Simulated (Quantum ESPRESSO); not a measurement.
# Collinear magnetic orders of MnCoO4 with Quantum ESPRESSO

Does MnCoO4 prefer parallel or opposed moments, or none?

Method: PBE; plane waves with GBRV 1.5 PBE potentials, no spin-orbit coupling, in Quantum ESPRESSO 7.5.

Most raw output is cut from this account.

## 1. The structure

Symmetry: Cmmm, No. 65, orthorhombic system. Conventional cell: a = 6.131 Å, b = 6.186 Å, c = 2.917 Å, α = 90.00°, β = 90.00°, γ = 90.00°. Nearest to Mn lie 6 O at 1.91 Å. Nearest to Co lie 6 O at 1.84 to 1.87 Å. Nearest to O lie 2 Co at 1.87 Å and 1 Mn at 1.91 Å. O has 1 Co at 1.84 Å and 2 Mn at 1.91 Å nearest. Farther neighbours and most contacts between anions are not listed.

Coordinates:

```cif
data_structure
_symmetry_space_group_name_H-M 'Cmmm'
_symmetry_Int_Tables_number 65
_cell_length_a 6.1309
_cell_length_b 6.1856
_cell_length_c 2.9166
_cell_angle_alpha 90.000
_cell_angle_beta 90.000
_cell_angle_gamma 90.000
_cell_volume 110.61
loop_
_atom_site_label
_atom_site_type_symbol
_atom_site_symmetry_multiplicity
_atom_site_Wyckoff_symbol
_atom_site_fract_x
_atom_site_fract_y
_atom_site_fract_z
_atom_site_occupancy
Mn1 Mn 2 d 0.00000 0.00000 0.50000 1
Co1 Co 2 b 0.50000 0.00000 0.00000 1
O1 O 4 j 0.50000 0.80958 0.50000 1
O2 O 4 g 0.20037 0.00000 0.00000 1
```

The cell comes from Materials Project 2023-11-01, a database of computed structures, and need not be the stable phase.

## 2. Start 1: ferro ++

The signs are those of the starting moments on the seeded atoms, the atoms that are given a moment.

ASE passes magmoms on as starting_magnetization. pw.x reads values of 1 or more as Bohr magnetons; where all are smaller, it reads them as fractions of the valence charge.

File pw.py:

```python
from ase import Atoms
from ase.calculators.espresso import Espresso, EspressoProfile

atoms = Atoms(['Mn', 'Co', 'O', 'O', 'O', 'O'],
    cell=[[3.065429, -3.092808, 0.0],
         [3.065429, 3.092808, 0.0],
         [0.0, 0.0, 2.916593]],
    scaled_positions=[[0.0, 0.0, 0.5],
         [0.5, 0.5, 0.0],
         [0.690421, 0.309579, 0.5],
         [0.200367, 0.200367, 0.0],
         [0.799633, 0.799633, 0.0],
         [0.309579, 0.690421, 0.5]],
    pbc=True,
    magmoms=[4.5, 3.0, 0.0, 0.0, 0.0, 0.0])
input_data = {
    'control': {'calculation': 'scf', 'prefix': 'pwscf', 'outdir': './tmp', 'disk_io': 'nowf'},
    'system': {'ecutwfc': 40.0, 'ecutrho': 280.0, 'nbnd': 42, 'occupations': 'smearing', 'smearing': 'fd', 'degauss': 0.00367493, 'nspin': 2},
    'electrons': {'conv_thr': 1.2e-08, 'electron_maxstep': 150, 'mixing_beta': 0.3},
}
atoms.calc = Espresso(
    profile=EspressoProfile(command='mpirun -n 2 pw.x -nk 2', pseudo_dir='pseudo'),
    pseudopotentials={'Co': 'co_pbe_v1.2.uspp.F.UPF', 'Mn': 'mn_pbe_v1.5.uspp.F.UPF', 'O': 'o_pbe_v1.2.uspp.F.UPF'},
    input_data=input_data,
    kpts=(8, 8, 8),
    koffset=(0, 0, 0))
energy = atoms.get_potential_energy(force_consistent=True)
print(f'free energy: {energy:.6f} eV')
print('site moments (muB):', atoms.get_magnetic_moments().round(3))
```

Command:

```
> OMP_NUM_THREADS=1 python3 pw.py > pw.log
```

The job ended after 10 min (2 MPI ranks of Arm Neoverse V1, shared host; peak memory 0.55 GiB).

Spin moment in the atom's sphere by atom:

```
atom  spin moment in the atom's sphere (μB)
 Mn1                                   2.22
 Co2                                  -0.54
  O3                                  -0.08
  O4                                   0.00
  O5                                   0.00
  O6                                  -0.08
```

This step gave:

```yaml
smearing_term_ts: 0.02729 eV
magnetization: 1.805 μB
absolute_magnetization: 3.481 μB
final_state: ferrimagnetic
```

The typed signs were not kept.

## 3. Start 2: ferri +−

Changes to pw.py since step 2:

```diff
@@ -14,6 +14,6 @@
     pbc=True,
-    magmoms=[4.5, 3.0, 0.0, 0.0, 0.0, 0.0])
+    magmoms=[4.5, -3.0, 0.0, 0.0, 0.0, 0.0])
 input_data = {
     'control': {'calculation': 'scf', 'prefix': 'pwscf', 'outdir': './tmp', 'disk_io': 'nowf'},
-    'system': {'ecutwfc': 40.0, 'ecutrho': 280.0, 'nbnd': 42, 'occupations': 'smearing', 'smearing': 'fd', 'degauss': 0.00367493, 'nspin': 2},
+    'system': {'ecutwfc': 40.0, 'ecutrho': 280.0, 'nbnd': 39, 'occupations': 'smearing', 'smearing': 'fd', 'degauss': 0.00367493, 'nspin': 2},
     'electrons': {'conv_thr': 1.2e-08, 'electron_maxstep': 150, 'mixing_beta': 0.3},
```

Command:

```
> OMP_NUM_THREADS=1 python3 pw.py > pw.log
```

The job ended after 3.4 min (2 MPI ranks; peak memory 0.54 GiB; 6.8 min of CPU time).

Spin moment in the atom's sphere by atom:

```
atom  spin moment in the atom's sphere (μB)
 Mn1                                   2.22
 Co2                                  -0.54
  O3                                  -0.08
  O4                                   0.00
  O5                                   0.00
  O6                                  -0.08
```

Numbers from this step:

* smearing term TS: 0.02729 eV
* magnetization: 1.805 μB
* absolute magnetization: 3.48 μB
* final state: ferrimagnetic

## 4. Start 3: no spin polarisation

Changes to pw.py since step 3:

```diff
@@ -13,7 +13,6 @@
          [0.309579, 0.690421, 0.5]],
-    pbc=True,
-    magmoms=[4.5, -3.0, 0.0, 0.0, 0.0, 0.0])
+    pbc=True)
 input_data = {
     'control': {'calculation': 'scf', 'prefix': 'pwscf', 'outdir': './tmp', 'disk_io': 'nowf'},
-    'system': {'ecutwfc': 40.0, 'ecutrho': 280.0, 'nbnd': 39, 'occupations': 'smearing', 'smearing': 'fd', 'degauss': 0.00367493, 'nspin': 2},
+    'system': {'ecutwfc': 40.0, 'ecutrho': 280.0, 'nbnd': 38, 'occupations': 'smearing', 'smearing': 'fd', 'degauss': 0.00367493},
     'electrons': {'conv_thr': 1.2e-08, 'electron_maxstep': 150, 'mixing_beta': 0.3},
@@ -28,2 +27 @@
 print(f'free energy: {energy:.6f} eV')
-print('site moments (muB):', atoms.get_magnetic_moments().round(3))
```

Command:

```
> OMP_NUM_THREADS=1 python3 pw.py > pw.log
```

It took 77 s on 2 MPI ranks; peak memory 0.42 GiB.

This step gave:

```
smearing term TS : 0.05161 eV
final state      : non-magnetic (no spin polarisation)
```

## 5. Energies of the orders

An order is kept where moments of 0.15 μB or more survive with the typed signs; meshes match where a doubled cell samples the same k points as the first cell.

Ferrimagnetic means that a moment over 0.15 μB on a transition or rare-earth metal, induced ones included, opposes the net moment. Orders:

```
               start    final state  typed order kept  energy over the lowest (meV a seeded atom)  largest site moment (μB)  net moment (μB a cell of the first run)  mesh matched  CPU time (s)
            ferro ++  ferrimagnetic                no                                           0                      2.22                                    1.805           yes          1245
            ferri +-  ferrimagnetic               yes                                           0                      2.22                                    1.805           yes         410.4
no spin polarisation   non-magnetic                 -                                       281.3                         0                                        0           yes         153.7
```

## 6. Summary of results

| Quantity | Value |
| --- | --- |
| lowest state found | ferrimagnetic (from ferro ++ and ferri +-) |
| largest site moment | 2.22 μB |
| state without moments | 281 meV a seeded atom higher |

In words: 1 start left the typed signs, so such an energy belongs to the state reached, not the one typed. This is the lowest of 3 collinear or spinless starts, no proof of the ground state. No Hubbard term acts here. In such compounds local and semilocal functionals without one often delocalise the d electrons, and can shrink or lose moments and miss the size, sign and order of the couplings. The smearing term is large for its width, so states at the Fermi level are partly filled: at this level the cell is a metal or has a gap of a few widths at most.

[Logs and program files are shortened in this print: banners, set-up blocks, solver, clock and traceback lines can be left out without a mark of their own.]

[Logs are printed without paths, hosts, clocks, repeated set-up lines and the standing remarks that a program may print on its own settings, such as how far it seeks lower states.]

[Hosts, paths, dates, database ids (printed as entryN), source tags and the programs' standing remarks are cut or masked in the printed files.]

[Where a cell is said to come from a database of computed structures, the database is the Materials Project.]
